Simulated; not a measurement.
Potential energy surface of H2Ge, singlet: symmetric bend, bond length relaxed. Scanned: H-Ge-H angle. Other coordinates (Ge-H bond length) were minimised at B3LYP/def2-TZVP.

MRCISD+Q/cc-pVDZ = FIC MRCISD+Q on CASSCF(6,6)/cc-pVDZ, cores with 3d frozen run with an electronic-structure code; FCI/cc-pVDZ = full CI/cc-pVDZ, cores with 3d frozen.

Energies relative to the lowest point of each profile, in kcal/mol:

```csv
a / °,MRCISD+Q/cc-pVDZ
159.81,55.1
148.69,40.5
139.32,29.2
128.30,17.9
120.35,11.2
112.34,5.9
98.33,0.5
88.31,0.0
79.88,2.0
72.23,5.6
60,14.9
```

Problem. Estimate the FCI/cc-pVDZ values at these points.

Solution. 159.81: 54.8; 148.69: 40.5; 139.32: 29.2; 128.30: 17.8; 120.35: 11.1; 112.34: 5.8; 98.33: 0.5; 88.31: 0.0; 79.88: 1.9; 72.23: 5.6; 60: 14.8 (kcal/mol).

The scan ran from 180.0 to 60.0; beyond the range shown the relaxed coordinates jump or full CI changes its symmetry label.
